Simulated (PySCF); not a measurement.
Computed with PBE-D3(BJ)/def2-TZVP // BP86-D3(BJ)/def2-SVP run with PySCF. Gas-phase values, no solvent. One relaxed conformer stands for a flexible species; it need not be the lowest. 

Reference species: [Cd(F)(Cl)] (neutral, multiplicity 1).

| Property | Result |
|---|---|
| mean distance from the central atom to its bonded neighbours | 2.108 Å |
| coordination number | 2 |
| charge on the central atom (Mulliken) | 0.86 e |

Changed species: [Cd(F)(OCH3)] (Y = OCH3; the reference has Y = Cl).

### Question
Give the shifts of the mean distance from the central atom to its bonded neighbours, coordination number and charge on the central atom (Mulliken).

### Answer
the mean distance from the central atom to its bonded neighbours drops by 0.151 Å, to 1.957 Å; the coordination number is nearly the same; the charge on the central atom (Mulliken) hardly moves.
